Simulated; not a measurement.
# Preparing Li2NbOF5 (Cm) as a host crystal, part 2 of 3

Aim: the runs on the perfect crystal Li2NbOF5 (Cm) that a defect calculation needs first.

Plane-wave PAW DFT, PBEsol; relaxation of the host's cell and atoms; PAW set soft_1 (the session's first sound run).

So far: The starting structure; Host cell relaxation; Primitive cell on a dense mesh.

### 4. Self-consistent run

This step: plane-wave PAW DFT, PBEsol; single point of the defect-free supercell, a test of its k-points; PAW set soft_1.

System of this step: Li2NbOF5 (Cm). The cell holds 72 atoms: 16 Li, 8 Nb, 8 O and 40 F. Cell: a = 9.929 Å, b = 9.929 Å, c = 9.109 Å, α = 90.5°, β = 90.5°, γ = 119.8°.

Contents of pristine.sampling/input.yaml:

```yaml
crystal:
  lattice:
    - [4.9799519343, -8.5892984487, -0.012444222]
    - [4.9799519343, 8.5892984487, -0.012444222]
    - [-0.1357526057, 0.0, 9.1076236461]
  atoms:
    - { symbol: Li, position: [0.1741877125, 0.3325184353, 0.253263796] }
    - { symbol: Li, position: [0.3325184353, 0.1741877125, 0.253263796] }
    - { symbol: Nb, position: [0.012513431, 0.012513431, 0.0100301276] }
    - { symbol: O, position: [0.1552962408, 0.1552962408, 0.1242550886] }
    - { symbol: F, position: [0.3403719553, 0.3403719553, 0.3718887284] }
    - { symbol: F, position: [0.3373333672, 0.4975617738, 0.1201939849] }
    - { symbol: F, position: [0.4950237926, 0.1551817913, 0.3734572468] }
    - { symbol: F, position: [0.1551817913, 0.4950237926, 0.3734572468] }
    - { symbol: F, position: [0.4975617738, 0.3373333672, 0.1201939849] }
    - { symbol: Li, position: [0.1741877125, 0.3325184353, 0.7532637959] }
    - { symbol: Li, position: [0.3325184353, 0.1741877125, 0.7532637959] }
    - { symbol: Nb, position: [0.012513431, 0.012513431, 0.5100301276] }
    - { symbol: O, position: [0.1552962408, 0.1552962408, 0.6242550886] }
    - { symbol: F, position: [0.3403719553, 0.3403719553, 0.8718887284] }
    - { symbol: F, position: [0.3373333672, 0.4975617738, 0.6201939849] }
    - { symbol: F, position: [0.4950237926, 0.1551817913, 0.8734572468] }
    - { symbol: F, position: [0.1551817913, 0.4950237926, 0.8734572468] }
    - { symbol: F, position: [0.4975617738, 0.3373333672, 0.6201939849] }
    - { symbol: Li, position: [0.1741877125, 0.8325184353, 0.253263796] }
    - { symbol: Li, position: [0.3325184353, 0.6741877125, 0.253263796] }
    - { symbol: Nb, position: [0.012513431, 0.512513431, 0.0100301276] }
    - { symbol: O, position: [0.1552962408, 0.6552962408, 0.1242550886] }
    - { symbol: F, position: [0.3403719553, 0.8403719553, 0.3718887284] }
    - { symbol: F, position: [0.3373333672, 0.9975617738, 0.1201939849] }
    - { symbol: F, position: [0.4950237926, 0.6551817913, 0.3734572468] }
    - { symbol: F, position: [0.1551817913, 0.9950237926, 0.3734572468] }
    - { symbol: F, position: [0.4975617738, 0.8373333673, 0.1201939849] }
    - { symbol: Li, position: [0.1741877125, 0.8325184353, 0.7532637959] }
    - { symbol: Li, position: [0.3325184353, 0.6741877125, 0.7532637959] }
    - { symbol: Nb, position: [0.012513431, 0.512513431, 0.5100301276] }
    - { symbol: O, position: [0.1552962408, 0.6552962408, 0.6242550886] }
    - { symbol: F, position: [0.3403719553, 0.8403719553, 0.8718887284] }
    - { symbol: F, position: [0.3373333672, 0.9975617738, 0.6201939849] }
    - { symbol: F, position: [0.4950237926, 0.6551817913, 0.8734572468] }
    - { symbol: F, position: [0.1551817913, 0.9950237926, 0.8734572468] }
    - { symbol: F, position: [0.4975617738, 0.8373333673, 0.6201939849] }
    - { symbol: Li, position: [0.6741877125, 0.3325184353, 0.253263796] }
    - { symbol: Li, position: [0.8325184353, 0.1741877125, 0.253263796] }
    - { symbol: Nb, position: [0.512513431, 0.012513431, 0.0100301276] }
    - { symbol: O, position: [0.6552962408, 0.1552962408, 0.1242550886] }
    - { symbol: F, position: [0.8403719553, 0.3403719553, 0.3718887284] }
    - { symbol: F, position: [0.8373333673, 0.4975617738, 0.1201939849] }
    - { symbol: F, position: [0.9950237926, 0.1551817913, 0.3734572468] }
    - { symbol: F, position: [0.6551817913, 0.4950237926, 0.3734572468] }
    - { symbol: F, position: [0.9975617738, 0.3373333672, 0.1201939849] }
    - { symbol: Li, position: [0.6741877125, 0.3325184353, 0.7532637959] }
    - { symbol: Li, position: [0.8325184353, 0.1741877125, 0.7532637959] }
    - { symbol: Nb, position: [0.512513431, 0.012513431, 0.5100301276] }
    - { symbol: O, position: [0.6552962408, 0.1552962408, 0.6242550886] }
    - { symbol: F, position: [0.8403719553, 0.3403719553, 0.8718887284] }
    - { symbol: F, position: [0.8373333673, 0.4975617738, 0.6201939849] }
    - { symbol: F, position: [0.9950237926, 0.1551817913, 0.8734572468] }
    - { symbol: F, position: [0.6551817913, 0.4950237926, 0.8734572468] }
    - { symbol: F, position: [0.9975617738, 0.3373333672, 0.6201939849] }
    - { symbol: Li, position: [0.6741877125, 0.8325184353, 0.253263796] }
    - { symbol: Li, position: [0.8325184353, 0.6741877125, 0.253263796] }
    - { symbol: Nb, position: [0.512513431, 0.512513431, 0.0100301276] }
    - { symbol: O, position: [0.6552962408, 0.6552962408, 0.1242550886] }
    - { symbol: F, position: [0.8403719553, 0.8403719553, 0.3718887284] }
    - { symbol: F, position: [0.8373333673, 0.9975617738, 0.1201939849] }
    - { symbol: F, position: [0.9950237926, 0.6551817913, 0.3734572468] }
    - { symbol: F, position: [0.6551817913, 0.9950237926, 0.3734572468] }
    - { symbol: F, position: [0.9975617738, 0.8373333673, 0.1201939849] }
    - { symbol: Li, position: [0.6741877125, 0.8325184353, 0.7532637959] }
    - { symbol: Li, position: [0.8325184353, 0.6741877125, 0.7532637959] }
    - { symbol: Nb, position: [0.512513431, 0.512513431, 0.5100301276] }
    - { symbol: O, position: [0.6552962408, 0.6552962408, 0.6242550886] }
    - { symbol: F, position: [0.8403719553, 0.8403719553, 0.8718887284] }
    - { symbol: F, position: [0.8373333673, 0.9975617738, 0.6201939849] }
    - { symbol: F, position: [0.9950237926, 0.6551817913, 0.8734572468] }
    - { symbol: F, position: [0.6551817913, 0.9950237926, 0.8734572468] }
    - { symbol: F, position: [0.9975617738, 0.8373333673, 0.6201939849] }
basis:
  ecutwfc: 420
  xc_grid: 2
hamiltonian:
  xc: pbesol
  pseudopotentials: { kind: paw, paw: { folder: soft_1 }, xc_functional: pbe }
kpoints:
  mp_grid: { grid: [1, 1, 1], shift: [0.25, 0.25, 0.25] }
scf:
  occupations: { method: fermi_dirac, width: 0.01 }
  max_iter: 80
```

Command:

```console
dft run input.yaml --threads 4 --pin off --max-ram 7536MiB --backend cpu --events-out ev --progress --plain --runs-dir out
```

Numbers of over 12 decimals in the logs are rounded to 6 here.

Log:

```text
[...]
Crystal: 72 atoms, lattice volume = 779.115 Å³
Basis set: ecut = 420 eV, 15257 PW (Γ), exchange–correlation on 144×144×128 points (8 copies of the dense FFT grid, shifted against one another)
Bands: 312, of which v1, the nominal top of the filled ones, is band 240 counted from 1 (239 counted from 0)
Symmetry: 16 space group operations
[...]
k-points: 1
[...]
SCF iter   1: F=—  HF=-75829.653837 eV  |F-HF|=—  |Δ(HF+E_count)|=         —  Δρ=1.23e-1  dr2=1.25e2  ethr=3.10e-3  ⟨swp⟩=5.0  Hψ=1127  notcnv=0  defer=15
[...]
SCF iter  10: F=-75800.973553 eV  HF=-75800.973553 eV  |F-HF|=2.47e-8  |Δ(HF+E_count)|=   8.38e-8  Δρ=1.98e-6  dr2=3.44e-8  ethr=1.62e-10  ⟨swp⟩=2.0  Hψ=514  notcnv=0
SCF 1 converged in 10 iterations: F = -75800.973553 eV  dr2 = 3.44e-8
[...]
SCF converged after 10 iterations
Free energy (F): -75800.973553 eV
[...]
Internal energy: -75800.973553 eV  (E = F + TS)
E sigma→0 (E₀):  -75800.973553 eV
Fermi energy:    5.101549 eV
[...]
```

Run time: 11 s. Hardware: 4 threads of Arm Neoverse V1, shared host; peak memory 1.5 GiB; 40 s of CPU time.

This step gave:

| Quantity | Value |
| --- | --- |
| energy over dense mesh | -1.15e-4 eV/atom |

### 5. Defect free supercell relaxed from its symmetric sites

This cell, the one that will hold the defects, is built from the relaxed host. Its coarser k-points can move the atoms a little, so it is relaxed from the symmetric sites, as the reference for the test of stability.

This step: plane-wave PAW DFT, PBEsol; relaxation of the defect-free supercell from its symmetric sites; PAW set soft_1.

pristine.symmetric/input.yaml, as its differences from pristine.sampling/input.yaml of step 4:

```diff
@@ -89 +89,12 @@
   max_iter: 80
+output:
+  forces: true
+relax:
+  f_tol: 0.01
+  max_steps: 60
+  escape_saddle: false
+checkpoint:
+  write: "../pristine.symmetric.run"
+  compress: false
+  write_wavefunctions: false
+  write_every: 100000
```

Log:

```text
[...]
Crystal: 72 atoms, lattice volume = 779.115 Å³
Basis set: ecut = 420 eV, 15257 PW (Γ), exchange–correlation on 144×144×128 points (8 copies of the dense FFT grid, shifted against one another)
Bands: 312, of which v1, the nominal top of the filled ones, is band 240 counted from 1 (239 counted from 0)
Symmetry: 16 space group operations
[...]
k-points: 1
[...]
SCF iter   1: F=—  HF=-75829.653836 eV  |F-HF|=—  |Δ(HF+E_count)|=         —  Δρ=1.23e-1  dr2=1.25e2  ethr=3.10e-3  ⟨swp⟩=5.0  Hψ=1127  notcnv=0  defer=15
[...]
SCF iter   9: F=-75800.973553 eV  HF=-75800.973553 eV  |F-HF|=5.89e-7  |Δ(HF+E_count)|=   2.13e-6  Δρ=1.64e-5  dr2=1.30e-6  ethr=5.21e-10  ⟨swp⟩=4.0  Hψ=913  notcnv=0
SCF 1 converged in 9 iterations: F = -75800.973553 eV  dr2 = 1.30e-6
[...]
relax step   1: F+E_penalty+E_count = -75800.97355255 eV  Δ(F+E_penalty+E_count) = +0.000e0 eV  max|allowed force component| = 6.910e-3 eV/Å  Δτ_max = 0.0000 Å  (9 SCF iters, dr2 threshold 2.50e-6 eV, accepted)
[...]
SCF iter   3: F=-75800.973553 eV  HF=-75800.973553 eV  |F-HF|=8.24e-8  |Δ(HF+E_count)|=   7.02e-8  Δρ=2.97e-6  dr2=9.64e-8  ethr=2.08e-11  ⟨swp⟩=3.0  Hψ=716  notcnv=0
SCF 2 converged in 3 iterations: F = -75800.973553 eV  dr2 = 9.64e-8
relax step   2: F+E_penalty+E_count = -75800.97355323 eV  Δ(F+E_penalty+E_count) = -6.811e-7 eV  max|allowed force component| = 6.912e-3 eV/Å  Δτ_max = 0.0000 Å  (3 SCF iters, accepted)
SCF converged after 3 iterations
Free energy (F): -75800.973553 eV
[...]
Internal energy: -75800.973553 eV  (E = F + TS)
E sigma→0 (E₀):  -75800.973553 eV
Fermi energy:    5.101549 eV
[...]
--- Forces (eV/Å), atoms counted from 1 ---
  atom   1  Li     0.00066256     0.00073578    -0.00001587
  atom   2  Li     0.00066256    -0.00073578    -0.00001587
  atom   3  Nb    -0.00112954     0.00000000     0.00096932
  atom   4  O     -0.00011695    -0.00000000    -0.00563827
  atom   5  F      0.00049740     0.00000000     0.00438078
  atom   6  F     -0.00088093    -0.00691165    -0.00375449
  atom   7  F      0.00061694    -0.00470188     0.00390686
  atom   8  F      0.00061694     0.00470188     0.00390686
  atom   9  F     -0.00088093     0.00691165    -0.00375449
  atom  10  Li     0.00066256     0.00073578    -0.00001587
  atom  11  Li     0.00066256    -0.00073578    -0.00001587
  atom  12  Nb    -0.00112954     0.00000000     0.00096932
  atom  13  O     -0.00011695    -0.00000000    -0.00563827
  atom  14  F      0.00049740     0.00000000     0.00438078
  atom  15  F     -0.00088093    -0.00691165    -0.00375449
  atom  16  F      0.00061694    -0.00470188     0.00390686
  atom  17  F      0.00061694     0.00470188     0.00390686
  atom  18  F     -0.00088093     0.00691165    -0.00375449
  atom  19  Li     0.00066256     0.00073578    -0.00001587
  atom  20  Li     0.00066256    -0.00073578    -0.00001587
  atom  21  Nb    -0.00112954     0.00000000     0.00096932
  atom  22  O     -0.00011695    -0.00000000    -0.00563827
  atom  23  F      0.00049740     0.00000000     0.00438078
  atom  24  F     -0.00088093    -0.00691165    -0.00375449
  atom  25  F      0.00061694    -0.00470188     0.00390686
  atom  26  F      0.00061694     0.00470188     0.00390686
  atom  27  F     -0.00088093     0.00691165    -0.00375449
  atom  28  Li     0.00066256     0.00073578    -0.00001587
  atom  29  Li     0.00066256    -0.00073578    -0.00001587
  atom  30  Nb    -0.00112954     0.00000000     0.00096932
  atom  31  O     -0.00011695    -0.00000000    -0.00563827
  atom  32  F      0.00049740     0.00000000     0.00438078
  atom  33  F     -0.00088093    -0.00691165    -0.00375449
  atom  34  F      0.00061694    -0.00470188     0.00390686
  atom  35  F      0.00061694     0.00470188     0.00390686
  atom  36  F     -0.00088093     0.00691165    -0.00375449
  atom  37  Li     0.00066256     0.00073578    -0.00001587
  atom  38  Li     0.00066256    -0.00073578    -0.00001587
  atom  39  Nb    -0.00112954     0.00000000     0.00096932
  atom  40  O     -0.00011695    -0.00000000    -0.00563827
[...]
atom  61  F      0.00061694    -0.00470188     0.00390686
  atom  62  F      0.00061694     0.00470188     0.00390686
  atom  63  F     -0.00088093     0.00691165    -0.00375449
  atom  64  Li     0.00066256     0.00073578    -0.00001587
  atom  65  Li     0.00066256    -0.00073578    -0.00001587
  atom  66  Nb    -0.00112954     0.00000000     0.00096932
  atom  67  O     -0.00011695    -0.00000000    -0.00563827
  atom  68  F      0.00049740     0.00000000     0.00438078
  atom  69  F     -0.00088093    -0.00691165    -0.00375449
  atom  70  F      0.00061694    -0.00470188     0.00390686
  atom  71  F      0.00061694     0.00470188     0.00390686
  atom  72  F     -0.00088093     0.00691165    -0.00375449
  max |Σ_I F_I| component: 3.85e-4 eV/Å
--- Relaxed structure (2 steps of the walk, 2 accepted, 0 SCFs on fresh bases) ---
  F+E_penalty+E_count = -75800.97355323 eV   max|allowed force component| = 6.912e-3 eV/Å
  atoms:
    - { symbol: Li, position: [0.1741877125, 0.3325184353, 0.253264] }
    - { symbol: Li, position: [0.3325184353, 0.1741877125, 0.253264] }
    - { symbol: Nb, position: [0.012513, 0.012513, 0.0100301276] }
    - { symbol: O, position: [0.1552962408, 0.1552962408, 0.124255] }
    - { symbol: F, position: [0.340372, 0.340372, 0.3718887284] }
    - { symbol: F, position: [0.337333, 0.497562, 0.1201939849] }
    - { symbol: F, position: [0.495024, 0.155182, 0.373457] }
    - { symbol: F, position: [0.155182, 0.495024, 0.373457] }
    - { symbol: F, position: [0.497562, 0.337333, 0.1201939849] }
    - { symbol: Li, position: [0.174188, 0.332518, 0.753264] }
    - { symbol: Li, position: [0.332518, 0.174188, 0.753264] }
    - { symbol: Nb, position: [0.012513431, 0.012513431, 0.5100301276] }
    - { symbol: O, position: [0.1552962408, 0.1552962408, 0.624255] }
    - { symbol: F, position: [0.3403719553, 0.3403719553, 0.871889] }
    - { symbol: F, position: [0.337333, 0.497562, 0.6201939849] }
    - { symbol: F, position: [0.4950237926, 0.155182, 0.873457] }
    - { symbol: F, position: [0.155182, 0.4950237926, 0.873457] }
    - { symbol: F, position: [0.497562, 0.337333, 0.6201939849] }
    - { symbol: Li, position: [0.174188, 0.832518, 0.253264] }
    - { symbol: Li, position: [0.3325184353, 0.674188, 0.253264] }
    - { symbol: Nb, position: [0.012513, 0.512513, 0.0100301276] }
    - { symbol: O, position: [0.155296, 0.6552962408, 0.124255] }
    - { symbol: F, position: [0.340372, 0.840372, 0.3718887284] }
    - { symbol: F, position: [0.337333, 0.997562, 0.1201939849] }
    - { symbol: F, position: [0.495024, 0.655182, 0.3734572468] }
    - { symbol: F, position: [0.155182, 0.995024, 0.3734572468] }
    - { symbol: F, position: [0.497562, 0.837333, 0.1201939849] }
    - { symbol: Li, position: [0.174188, 0.832518, 0.753264] }
    - { symbol: Li, position: [0.3325184353, 0.6741877125, 0.753264] }
    - { symbol: Nb, position: [0.012513, 0.512513431, 0.5100301276] }
    - { symbol: O, position: [0.155296, 0.655296, 0.624255] }
    - { symbol: F, position: [0.340372, 0.840372, 0.8718887284] }
    - { symbol: F, position: [0.337333, 0.997562, 0.620194] }
    - { symbol: F, position: [0.495024, 0.655182, 0.873457] }
    - { symbol: F, position: [0.1551817913, 0.995024, 0.873457] }
    - { symbol: F, position: [0.497562, 0.837333, 0.620194] }
    - { symbol: Li, position: [0.674188, 0.3325184353, 0.253264] }
    - { symbol: Li, position: [0.832518, 0.174188, 0.253264] }
    - { symbol: Nb, position: [0.512513, 0.012513, 0.0100301276] }
    - { symbol: O, position: [0.6552962408, 0.155296, 0.124255] }
    - { symbol: F, position: [0.840372, 0.340372, 0.3718887284] }
    - { symbol: F, position: [0.837333, 0.497562, 0.1201939849] }
    - { symbol: F, position: [0.995024, 0.155182, 0.3734572468] }
    - { symbol: F, position: [0.655182, 0.495024, 0.3734572468] }
    - { symbol: F, position: [0.997562, 0.337333, 0.1201939849] }
    - { symbol: Li, position: [0.6741877125, 0.3325184353, 0.753264] }
    - { symbol: Li, position: [0.832518, 0.174188, 0.753264] }
    - { symbol: Nb, position: [0.512513431, 0.012513, 0.5100301276] }
    - { symbol: O, position: [0.655296, 0.155296, 0.624255] }
    - { symbol: F, position: [0.840372, 0.340372, 0.8718887284] }
    - { symbol: F, position: [0.837333, 0.497562, 0.620194] }
    - { symbol: F, position: [0.995024, 0.1551817913, 0.873457] }
    - { symbol: F, position: [0.655182, 0.495024, 0.873457] }
    - { symbol: F, position: [0.997562, 0.337333, 0.620194] }
    - { symbol: Li, position: [0.6741877125, 0.832518, 0.253264] }
    - { symbol: Li, position: [0.832518, 0.6741877125, 0.253264] }
    - { symbol: Nb, position: [0.512513431, 0.512513431, 0.0100301276] }
    - { symbol: O, position: [0.655296, 0.655296, 0.1242550886] }
    - { symbol: F, position: [0.8403719553, 0.8403719553, 0.3718887284] }
    - { symbol: F, position: [0.837333, 0.997562, 0.120194] }
    - { symbol: F, position: [0.995024, 0.6551817913, 0.3734572468] }
    - { symbol: F, position: [0.6551817913, 0.995024, 0.3734572468] }
    - { symbol: F, position: [0.997562, 0.837333, 0.120194] }
    - { symbol: Li, position: [0.6741877125, 0.832518, 0.753264] }
    - { symbol: Li, position: [0.832518, 0.6741877125, 0.753264] }
    - { symbol: Nb, position: [0.512513, 0.512513, 0.510030] }
    - { symbol: O, position: [0.6552962408, 0.6552962408, 0.6242550886] }
    - { symbol: F, position: [0.8403719553, 0.8403719553, 0.871889] }
    - { symbol: F, position: [0.837333, 0.997562, 0.6201939849] }
    - { symbol: F, position: [0.995024, 0.6551817913, 0.8734572468] }
    - { symbol: F, position: [0.6551817913, 0.995024, 0.8734572468] }
    - { symbol: F, position: [0.997562, 0.837333, 0.6201939849] }
```

The job ended after 17 s (4 threads; peak memory 1.5 GiB).

Hardly anything moved in the relaxation; the energy changed by under 0.2 meV an atom.

[end of part 2 of 3]

[Logs are printed without paths, hosts, clocks, repeated set-up lines and the standing remarks that a program may print on its own settings, such as how far it seeks lower states.]

[Hosts, paths, dates, database ids (printed as entryN), source tags and the programs' standing remarks are cut or masked in the printed files.]

[Runs of the host that timed out are not shown.]

[For some hosts the program warned that the k-mesh of the response run may be too coarse for force constants and the static dielectric constant; such warnings are not always shown.]
